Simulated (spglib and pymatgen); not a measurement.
**TiMo₃: one structure**

```
TiMo3
1.0
   -1.58261     2.21052     4.47508
    1.58261    -2.21052     4.47508
    1.58261     2.21052    -4.47508
Ti Mo
1 3
Cartesian
  0.00000   2.21052   0.00000
  0.00000   0.00000   6.77159
  0.00000   0.00000   2.17856
  1.58261   0.00000   0.00000
```

### Question
Compute the reciprocal basis b1, b2, b3 (a_i·b_j = 2π δ_ij).

### Answer
rows in 1/Å:
```
0.0000  1.4212  0.7020
1.9851  0.0000  0.7020
1.9851  1.4212  0.0000
```

Zone volume 3.961 Å⁻³.

### Question
Reduce the Γ-centred 17×17×17 Monkhorst–Pack mesh by symmetry and time reversal: how many points are left?

### Answer
729 of 4913.

### Question
Which high-symmetry points and path would a band plot use?

### Answer
Several could match; the one computed here: the path of Hinuma et al. (seekpath, lattice type oI1): Γ–X, X–F_2, Σ_0–Γ, Γ–Y_0, U_0–X, Γ–R, R–W, W–S, S–Γ, Γ–T, T–W.

| point | k1 | k2 | k3 |
|---|---|---|---|
| Γ | 0.0000 | 0.0000 | 0.0000 |
| X | 0.5000 | 0.5000 | -0.5000 |
| F_2 | 0.2813 | 0.7187 | -0.2813 |
| Σ_0 | -0.2813 | 0.2813 | 0.2813 |
| Y_0 | 0.3110 | -0.3110 | 0.3110 |
| U_0 | 0.6890 | 0.3110 | -0.3110 |
| R | 0.0000 | 0.5000 | 0.0000 |
| W | 0.2500 | 0.2500 | 0.2500 |
| S | 0.5000 | 0.0000 | 0.0000 |
| T | 0.0000 | 0.0000 | 0.5000 |

Structure: Materials Project mp-1017983, relaxed with DFT. (spglib and pymatgen; tolerance 0.01 Å.)
